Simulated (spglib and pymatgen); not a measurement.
# WCl₆: a form to analyse

WCl6: trigonal, a = 10.7358 Å, b = 10.7358 Å, c = 5.8213 Å, α = 90.00°, β = 90.00°, γ = 120.00°.

Task: Compute d for (1 2 -2) and (-2 3 -1) and their interplanar angle.

Result: d(1 2 -2) = 2.242 Å, d(-2 3 -1) = 3.008 Å, angle between normals 47.9°; both lie in the zone [457].

Task: Compute d for (031) and (1 2 -2) and their interplanar angle.

Result: d(031) = 2.736 Å, d(1 2 -2) = 2.242 Å, angle between normals 80.2°; both lie in the zone [-8 1 -3].

Task: Give the spacings of the planes (-2 3 -1) and (-1 3 2) and the angle between them.

Result: d(-2 3 -1) = 3.008 Å, d(-1 3 2) = 2.242 Å, angle between normals 83.7°; both lie in the zone [9 5 -3].

Structure: Materials Project mp-23178, relaxed with DFT. By spglib and pymatgen, symprec 0.01 Å.
